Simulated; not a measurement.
# Decaying states in the gap of YSCl, part 2 of 2

A new crystal, YSCl: structure, gap and complex bands. It is built by putting S for O, Cl for Br in the YBrO structure of space group R-3m, with the volume rescaled by atomic radii. The parent structure comes from the Materials Project.

r2SCAN DFT, plane waves, PAW files (the session's first sound run).

So far, gap on the k-mesh (eV): step 3 (band edges, r2SCAN) 3.57; step 4 (complex bands, plane (001), k-mesh 6×6×6, r2SCAN) 3.55; step 7 (PBE, cutoff 420 eV) 3.17.

The structure was built from a prototype and need not be the compound's stable phase.

### 8. Complex bands at another level, cutoff 420 eV

This step: PBE DFT, plane waves, PAW files; complex bands by layer matching along the plane's normal.

The complex bands at that level, over its own gap, at (0, 0) and (0, -0.5).

File input.yaml:

```yaml
crystal:
  lattice:
    - [4.398861748, 0.0, 0.0]
    - [2.199430874, 3.809526022, 0.0]
    - [2.199430874, 1.269842007, 9.318300884]
  atoms:
    - { symbol: "Y", position: [0.2682482047, 0.2682482047, 0.1952553859] }
    - { symbol: "Y", position: [0.7317517953, 0.7317517953, 0.8047446141] }
    - { symbol: Cl, position: [0.1186058105, 0.1186058105, 0.6441825685] }
    - { symbol: Cl, position: [0.8813941895, 0.8813941895, 0.3558174315] }
    - { symbol: S, position: [0.3693387033, 0.3693387033, 0.8919838901] }
    - { symbol: S, position: [0.6306612967, 0.6306612967, 0.1080161099] }
kpoints:
  mp_grid: { grid: [6, 6, 6] }
scf:
  occupations: { method: fixed }
hamiltonian:
  xc: pbe
output:
  eigenvalues: true
  transmission:
    leads: [[0, 0]]
    kpoints: [[0.0, 0.0], [0.0, -0.5]]
    e_range: [-1.0, 4.17]
    de: 0.13
```

Launch:

```
$ dft run input.yaml --threads 2 --pin off --max-ram 4096MiB --backend cpu --events-out ev --progress --plain --runs-dir out
```

Run time: 7.3 s. Hardware: 2 threads of AMD EPYC 9R45, shared host; peak memory 0.58 GiB; 10 s of CPU time.

This step gave:

| Property | Result |
| --- | --- |
| level to which the leads are filled | 1.585 eV from the Fermi level |
| decay constant at the filling level, zone centre | 0.3443 Å⁻¹ |
| decay constant at the filling level, slowest listed point | 0.3443 Å⁻¹ |

K parallel (0, 0); values up to 1.5 1/Å, a degenerate pair printed once or twice; energies at which all values exceed this have no row. The Im kz of the slowest decaying states by energy, zero at the highest filled level on the SCF mesh:

```csv
energy (eV),decay 1 (Å⁻¹),decay 2 (Å⁻¹),decay 3 (Å⁻¹),decay 4 (Å⁻¹)
-1.00,0.140,0.158,0.584,0.926
-0.74,0.168,0.208,0.584,0.905
-0.48,0.135,0.358,0.586,0.886
-0.22,0.433,0.587,0.867,0.988
0.04,0.0834,0.481,0.589,0.848
0.30,0.208,0.513,0.590,0.828
0.56,0.263,0.534,0.591,0.808
0.82,0.298,0.548,0.593,0.786
1.08,0.320,0.554,0.594,0.764
1.34,0.335,0.555,0.596,0.739
1.60,0.344,0.552,0.601,0.712
1.73,0.347,0.548,0.606,0.698
1.99,0.348,0.536,0.641,0.666
2.25,0.345,0.518,0.618,0.631
2.51,0.338,0.492,0.589,0.592
2.77,0.326,0.449,0.541,0.565
3.03,0.310,0.360,0.487,0.533
3.29,0.245,0.289,0.425,0.497
3.55,0.261,0.339,0.401,0.453
3.81,0.226,0.391,0.447,-
4.07,0.198,0.292,0.303,0.466
```

K parallel (0, -0.5); values up to 1.5 1/Å, a degenerate pair printed once or twice; energies at which all values exceed this have no row. The Im kz of the slowest decaying states by energy, zero at the highest filled level on the SCF mesh:

```csv
energy (eV),decay 1 (Å⁻¹),decay 2 (Å⁻¹),decay 3 (Å⁻¹),decay 4 (Å⁻¹)
-1.00,0.158,0.241,0.666,0.688
-0.74,0.117,0.255,0.619,0.653
-0.48,0.234,0.334,0.637,1.15
-0.22,0.157,0.617,0.640,1.12
0.04,0.254,0.299,0.588,0.711
0.30,0.309,0.462,0.521,0.752
0.56,0.347,0.521,0.779,1.02
0.82,0.375,0.542,0.799,0.984
1.08,0.395,0.560,0.813,0.943
1.34,0.409,0.580,0.824,0.896
1.60,0.417,0.608,0.832,0.834
1.73,0.419,0.636,0.788,0.835
1.99,0.417,0.647,0.679,0.721
2.25,0.405,0.554,0.594,0.717
2.51,0.376,0.513,0.545,0.701
2.77,0.322,0.487,0.505,0.674
3.03,0.216,0.465,0.466,0.638
3.29,0.418,0.447,0.593,0.786
3.55,0.217,0.349,0.427,0.528
3.81,0.185,0.215,0.394,0.630
4.07,0.162,0.353,0.359,0.409
```

At the listed wavevectors the last open channel is at -0.09 eV and the next at +3.29 eV on the grid. At +1.60 eV, the grid energy nearest the filling level (the middle of the gap on the SCF mesh), the slowest state at the listed wavevectors decays with κ = 0.344 Å⁻¹, its amplitude falling by e over 2.9 Å; the first such run, plane (001), gave 0.372 Å⁻¹ over as many of its listed wavevectors.

### 9. A repeat with changed settings

This step: r2SCAN DFT, plane waves, PAW files; complex bands by layer matching along the plane's normal; changed: output.transmission.e_range = [-0.1, 0.1], output.transmission.de = 0.02.

This run repeats an earlier one, its twin (the complex run, plane (001)), with two settings changed (output.transmission.e_range, output.transmission.de; files written aside). It is meant to test what the energy window and step decide. Where the input is shown as a difference, that is against the step before, not the twin.

input.yaml, as its differences from that of step 8:

```diff
@@ -17,3 +17,3 @@
 hamiltonian:
-  xc: pbe
+  xc: r2scan
 output:
@@ -22,4 +22,4 @@
     leads: [[0, 0]]
-    kpoints: [[0.0, 0.0], [0.0, -0.5]]
-    e_range: [-1.0, 4.17]
-    de: 0.13
+    kpoints: [[0.0, 0.0], [-0.3229, 0.3385], [-0.3385, 0.3385]]
+    e_range: [-0.1, 0.1]
+    de: 0.02
```

Wall time 5.6 s (2 threads); peak memory 0.86 GiB; 11 s of CPU time.

This step gave:

| Quantity | Value |
| --- | --- |
| free energy | -11712.5988 eV |
| Fermi energy | 4.974 eV |
| gap on the k-mesh | 3.546 eV |
| level to which the leads are filled | 1.773 eV from the Fermi level |

K parallel (0, 0); values up to 1.5 1/Å, a degenerate pair printed once or twice; energies at which all values exceed this have no row. Table of Im kz of the slowest decaying states by energy, zero at the highest filled level on the SCF mesh:

```csv
energy (eV),decay 1 (Å⁻¹),decay 2 (Å⁻¹),decay 3 (Å⁻¹),decay 4 (Å⁻¹)
-0.1000,0.475,0.607,0.885,0.980
-0.0800,0.478,0.608,0.884,0.978
-0.0600,0.481,0.608,0.882,0.976
-0.0400,0.485,0.608,0.881,0.974
-0.0200,0.488,0.608,0.880,0.972
0.0000,0.00588,0.491,0.608,0.878
0.0200,0.0629,0.494,0.608,0.877
0.0400,0.0879,0.497,0.608,0.875
0.0600,0.107,0.500,0.608,0.874
0.0800,0.122,0.502,0.609,0.873
0.1000,0.135,0.505,0.609,0.871
```

K parallel (0, 0). Re kz of states that move upwards, channel 1 against energy, zero at the highest filled level on the SCF mesh:

```csv
energy (eV),"Re kz of states that move upwards, channel 1 (Å⁻¹)"
-0.1000,-0.151
-0.0800,-0.133
-0.0600,-0.113
-0.0400,-0.0913
-0.0200,-0.0637
0.0000,-
0.0200,-
0.0400,-
0.0600,-
0.0800,-
0.1000,-
```

K parallel (-0.3229, 0.3385); values up to 1.5 1/Å, a degenerate pair printed once or twice; energies at which all values exceed this have no row. The Im kz of the slowest decaying states by energy, zero at the highest filled level on the SCF mesh:

```csv
energy (eV),decay 1 (Å⁻¹),decay 2 = decay 3 (Å⁻¹),decay 4 (Å⁻¹)
-0.1000,0.314,0.319,0.959
-0.0800,0.322,0.327,0.957
-0.0600,0.329,0.334,0.956
-0.0400,0.336,0.341,0.955
-0.0200,0.342,0.347,0.953
0.0000,0.348,0.354,0.952
0.0200,0.354,0.360,0.951
0.0400,0.360,0.365,0.949
0.0600,0.366,0.371,0.948
0.0800,0.371,0.376,0.947
0.1000,0.376,0.381,0.946
```

K parallel (-0.3385, 0.3385); values up to 1.5 1/Å, a degenerate pair printed once or twice; energies at which all values exceed this have no row. Im kz of the slowest decaying states against energy, zero at the highest filled level on the SCF mesh:

```csv
energy (eV),decay 1 (Å⁻¹),decay 2 (Å⁻¹),decay 3 (Å⁻¹),decay 4 (Å⁻¹)
-0.1000,0.314,0.319,0.959,0.971
-0.0800,0.322,0.327,0.957,0.969
-0.0600,0.329,0.334,0.956,0.968
-0.0400,0.336,0.341,0.955,0.966
-0.0200,0.342,0.347,0.953,0.965
0.0000,0.348,0.354,0.952,0.963
0.0200,0.354,0.360,0.951,0.962
0.0400,0.360,0.365,0.950,0.961
0.0600,0.366,0.371,0.948,0.959
0.0800,0.371,0.376,0.947,0.958
0.1000,0.376,0.381,0.946,0.956
```

### 10. What came out

| Item | Value |
| --- | --- |
| band gap | 3.55 eV |
| least decay constant at mid-gap, normal to (001) | 0.372 Å⁻¹ |
| least decay constant at mid-gap, normal to (101) | 0.324 Å⁻¹ |
| least decay constant on a mesh, normal to (001) | 0.371 Å⁻¹ |
| least decay constant, PBE | 0.344 Å⁻¹ |

In words: With r2SCAN, the slowest decay at the wavevectors tried is κ = 0.324 Å⁻¹, normal to (101). Through such a film the transmission near mid-gap falls as exp(−2κd), a factor of ten every 3.6 Å. The directions tried decay at nearly the same rate. A free electron under a barrier of half the gap would need a mass of 0.23 mₑ to decay at this rate. With PBE the gap goes from 3.55 to 3.17 eV and the decay constant, over the first 2 listed wavevectors (which shift with the band edges), from 0.372 to 0.344 Å⁻¹. The compound is made up by substitution; its stability against other phases and against distortions of the cell's symmetry was not tested. r2SCAN still narrows gaps, if less than LDA and GGA do, so real decay constants are likely larger.

[Logs are printed without paths, hosts, clocks, repeated set-up lines and the standing remarks that a program may print on its own settings, such as how far it seeks lower states.]

[Hosts, paths, dates, database ids (printed as entryN), source tags and the programs' standing remarks are cut or masked in the printed files.]

[New means built here by substitution; the compound itself may be known and measured.]
